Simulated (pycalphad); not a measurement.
**Phase fractions of Mg-2.299Li-1.453Cu (wt.%)**

CALPHAD calculation (pycalphad, COST 507 light-alloy database (1999)), 1 atm. The data set is of 1999 and partly superseded. Not assessed as a whole: an extrapolation from subsystems, which can miss ternary compounds. Phase fractions are per mole of atoms. Kinetics are ignored, which matters at the lower temperatures.

| T (K) | LIQUID | HCP_A3 | CUMG2 |
|---|---|---|---|
| 910 | 1.000 | - | - |
| 870 | 0.134 | 0.866 | - |
| 830 | 0.055 | 0.945 | - |
| 790 | 0.035 | 0.965 | - |
| 750 | - | 0.986 | 0.014 |
| 710 | - | 0.985 | 0.015 |
| 670 | - | 0.985 | 0.015 |
| 630 | - | 0.984 | 0.016 |
| 590 | - | 0.984 | 0.016 |
| 550 | - | 0.984 | 0.016 |
| 510 | - | 0.984 | 0.016 |
| 470 | - | 0.984 | 0.016 |
| 430 | - | 0.984 | 0.016 |
| 390 | - | 0.984 | 0.016 |
| 350 | - | 0.984 | 0.016 |

Database names, with the compositions (at.%) that they take in these runs: CUMG2: Mg 67 Cu 33. HCP_A3 is hcp.
